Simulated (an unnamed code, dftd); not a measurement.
Reaction: C4H6 (cyclobutene, SMILES C1CCC=1) → C4H6 (SMILES C#CCC)
Each species at its own B3LYP-D3(BJ)/def2-TZVP minimum (unnamed code).

Property: isomerisation energy (enthalpy at 298 K, B3LYP-D3(BJ) rigid-rotor harmonic-oscillator terms), in kJ/mol. Radicals and triplets start from unrestricted determinants; spin-orbit coupling is neglected. Correlated methods leave the cores frozen. Rows without X2C or -DK are non-relativistic. CBS(X,Y): correlation extrapolated as X^-3, Hartree-Fock from the larger set. A bracket is a step between two methods taken in the basis named. Functionals run without relativity, which enters their misses. Double hybrids freeze cores in their MP2 part. 'core' is core correlation in cc-pwCVTZ, 'X2C' scalar relativity in cc-pVTZ-DK, both at CCSD(T).

From measured enthalpies of formation at 298 K: 2.0 kcal/mol (Active Thermochemical Tables 1.112 (ions: stationary electron), as tabulated in the package chemicals). The calculations leave out spin-orbit terms.

```csv
level,program,isomerisation energy (kJ/mol),error against that value
r2SCAN-D3(BJ)/def2-TZVPD,unnamed code + dftd3,13.5,5.0
B3LYP/def2-TZVPD,unnamed code,-0.1,-8.6
CAM-B3LYP-D3(BJ)/def2-TZVPD,unnamed code + dftd3,5.6,-2.9
wB97X-V/def2-TZVPD,unnamed code,19.5,11.0
B2PLYP-D3(BJ)/def2-TZVPD,unnamed code + dftd3,-1.4,-9.9
B2PLYP-D4/def2-TZVPD,unnamed code + dftd4,-1.2,-9.7
"CCSD/CBS(cc-pVTZ,cc-pVQZ)",unnamed code,6.1,-2.4
CCSDT(Q)/cc-pVDZ,unnamed code,14.6,6.1
"CCSD(T)/CBS(cc-pVTZ,cc-pVQZ) + [CCSDT(Q) - CCSD(T)]/cc-pVDZ + core + X2C",unnamed code,6.3,-2.2
```
